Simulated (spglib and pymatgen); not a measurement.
Space group Cmcm (No. 63); a = 4.6618 Å, b = 17.4005 Å, c = 12.2009 Å, α = β = γ = 90.00°

```csv
atom,site,symmetry,x,y,z
Cs,4c,m2m,0.0000,0.2498,0.7500
Pr,4a,2/m..,0.0000,0.0000,0.0000
Cd,4c,m2m,0.0000,0.4650,0.2500
Te,8f,m..,0.0000,0.3772,0.0544
Te,4c,m2m,0.0000,0.0664,0.2500
```

Problem. List the strongest reflections for Cu Kα radiation (λ = 1.54184 Å).

Solution. Simulated powder pattern, Cu Kα, λ = 1.54184 Å (kinematic, ideal powder, no thermal factors, no anomalous dispersion; the 30 strongest lines at most, above 1 %, up to 2θ = 90°):

```json
[
 {"2θ (°)": "10.17", "I/Imax (%)": "59", "hkl": "(020)"},
 {"2θ (°)": "24.16", "I/Imax (%)": "26", "hkl": "(023)"},
 {"2θ (°)": "24.50", "I/Imax (%)": "25", "hkl": "(130)"},
 {"2θ (°)": "25.14", "I/Imax (%)": "21", "hkl": "(042)"},
 {"2θ (°)": "25.58", "I/Imax (%)": "100", "hkl": "(131)"},
 {"2θ (°)": "28.59", "I/Imax (%)": "55", "hkl": "(132)"},
 {"2θ (°)": "29.28", "I/Imax (%)": "39", "hkl": "(004)"},
 {"2θ (°)": "29.60", "I/Imax (%)": "20", "hkl": "(113)"},
 {"2θ (°)": "31.07", "I/Imax (%)": "8.4", "hkl": "(024)"},
 {"2θ (°)": "32.10", "I/Imax (%)": "8.9", "hkl": "(150)"},
 {"2θ (°)": "33.06", "I/Imax (%)": "9.4", "hkl": "(133)"},
 {"2θ (°)": "34.24", "I/Imax (%)": "17", "hkl": "(062)"},
 {"2θ (°)": "35.39", "I/Imax (%)": "47", "hkl": "(152)"},
 {"2θ (°)": "35.96", "I/Imax (%)": "11", "hkl": "(044)"},
 {"2θ (°)": "38.63", "I/Imax (%)": "33", "hkl": "(200)"},
 {"2θ (°)": "39.17", "I/Imax (%)": "11", "hkl": "(153)"},
 {"2θ (°)": "41.84", "I/Imax (%)": "8.0", "hkl": "(171)"},
 {"2θ (°)": "44.21", "I/Imax (%)": "9.3", "hkl": "(082)"},
 {"2θ (°)": "44.74", "I/Imax (%)": "38", "hkl": "(135)+(241)"},
 {"2θ (°)": "46.08", "I/Imax (%)": "8.9", "hkl": "(223)"},
 {"2θ (°)": "46.65", "I/Imax (%)": "7.8", "hkl": "(242)"},
 {"2θ (°)": "47.07", "I/Imax (%)": "25", "hkl": "(173)"},
 {"2θ (°)": "49.20", "I/Imax (%)": "18", "hkl": "(204)"},
 {"2θ (°)": "52.56", "I/Imax (%)": "10.0", "hkl": "(262)"},
 {"2θ (°)": "54.87", "I/Imax (%)": "7.6", "hkl": "(0 10 2)"},
 {"2θ (°)": "62.33", "I/Imax (%)": "8.0", "hkl": "(331)"},
 {"2θ (°)": "64.78", "I/Imax (%)": "7.7", "hkl": "(048)"},
 {"2θ (°)": "69.10", "I/Imax (%)": "7.5", "hkl": "(2 10 2)"},
 {"2θ (°)": "74.17", "I/Imax (%)": "8.3", "hkl": "(335)"},
 {"2θ (°)": "78.03", "I/Imax (%)": "9.1", "hkl": "(248)"}
]
```

The structure is the DFT-relaxed one (GGA, GGA+U or r2SCAN) of Materials Project entry mp-12494. Analysis: spglib and pymatgen, 0.01 Å.
